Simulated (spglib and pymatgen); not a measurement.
```cif
data_Ca4N12Tc4
_chemical_formula_sum 'Ca4 Tc4 N12'
_space_group_name_H-M_alt 'C2/m'
_space_group_IT_number 12
_space_group_name_Hall '-C 2y'
_cell_length_a 12.20304
_cell_length_b 3.63891
_cell_length_c 6.43767
_cell_angle_alpha 90.000
_cell_angle_beta 105.744
_cell_angle_gamma 90.000
loop_
_space_group_symop_operation_xyz
  'x, y, z'
  '-x, -y, -z'
  '-x, y, -z'
  'x, -y, z'
  'x+1/2, y+1/2, z'
  '-x+1/2, -y+1/2, -z'
  '-x+1/2, y+1/2, -z'
  'x+1/2, -y+1/2, z'
loop_
_atom_site_label
_atom_site_type_symbol
_atom_site_symmetry_multiplicity
_atom_site_Wyckoff_symbol
_atom_site_fract_x
_atom_site_fract_y
_atom_site_fract_z
_atom_site_occupancy
Ca1 Ca 4 i 0.12007 0.50000 0.32760 1
Tc1 Tc 4 i 0.34524 0.50000 0.15046 1
N1 N 4 i 0.15631 0.00000 0.58122 1
N2 N 4 i 0.32035 0.00000 0.00886 1
N3 N 4 i 0.00191 0.00000 0.90142 1
```

Problem. What layers does a cut along (110) meet, and what is the surface unit cell?

Solution. Surface mesh 6.367 Å × 6.438 Å, angle 105.1°, area 39.58 Å². The stacking repeats (up to a lateral shift) every 3.476 Å. Layers (atoms within 0.1 Å grouped), per mesh:

| layer | height (Å) | atoms | gap to next (Å) |
|---|---|---|---|
| 1 | 0.00 | Ca | 0.21 |
| 2 | 0.21 | N | 0.57 |
| 3 | 0.78 | N Tc | 0.54 |
| 4 | 1.32 | N2 | 0.54 |
| 5 | 1.86 | Tc N | 0.57 |
| 6 | 2.43 | N | 0.21 |
| 7 | 2.64 | Ca | 0.83 |

Coordinates from mp-989638 of the Materials Project (computed, not measured). (spglib and pymatgen; tolerance 0.01 Å.)
